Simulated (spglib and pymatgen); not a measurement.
```cif
data_CAlLa3
_chemical_formula_sum 'La3 Al1 C1'
_space_group_name_H-M_alt 'Pm-3m'
_space_group_IT_number 221
_space_group_name_Hall '-P 4 2 3'
_cell_length_a 5.20513
_cell_length_b 5.20513
_cell_length_c 5.20513
_cell_angle_alpha 90.000
_cell_angle_beta 90.000
_cell_angle_gamma 90.000
loop_
_atom_site_label
_atom_site_type_symbol
_atom_site_symmetry_multiplicity
_atom_site_Wyckoff_symbol
_atom_site_fract_x
_atom_site_fract_y
_atom_site_fract_z
_atom_site_occupancy
La1 La 3 c 0.00000 0.50000 0.50000 1
Al1 Al 1 a 0.00000 0.00000 0.00000 1
C1 C 1 b 0.50000 0.50000 0.50000 1
```

Q: What layers does a cut along (110) meet, and what is the surface unit cell?

A: Surface mesh 5.205 Å × 7.361 Å, angle 90.0°, area 38.32 Å². The stacking repeats (up to a lateral shift) every 3.681 Å. Layers (atoms within 0.1 Å grouped), per mesh:

```tsv
layer	height (Å)	atoms	gap to next (Å)
1	0.00	La2	1.84
2	1.84	C La Al	1.84
```

Structure: Materials Project mp-10600, relaxed with DFT. Worked out with spglib and pymatgen to 0.01 Å.
